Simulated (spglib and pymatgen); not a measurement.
```
V2O3F
1.0
   -2.97428     3.13969     3.34906
    2.97428    -3.13969     3.34906
    2.97428     3.13969    -3.34906
V O F
4 6 2
Direct
  0.45882   0.70882   0.75000
  0.54118   0.29118   0.25000
  0.00000   0.00000   0.50000
  0.00000   0.50000   0.00000
  0.19150   0.44150   0.75000
  0.80850   0.55850   0.25000
  0.69597   0.00000   0.19597
  0.30403   0.00000   0.80403
  0.30403   0.50000   0.30403
  0.69597   0.50000   0.69597
  0.20492   0.95492   0.25000
  0.79508   0.04508   0.75000
```

Question: Compute the reciprocal basis b1, b2, b3 (a_i·b_j = 2π δ_ij).

Answer: rows in 1/Å:
```
0.0000  1.0006  0.9381
1.0563  0.0000  0.9381
1.0563  1.0006  0.0000
```

Zone volume 1.983 Å⁻³.

Question: How many irreducible k-points remain of a Γ-centred 10×10×10 mesh, with time reversal?

Answer: 171 of 1000.

Structure: Materials Project mp-755197, relaxed with DFT. Analysis: spglib and pymatgen, 0.01 Å.
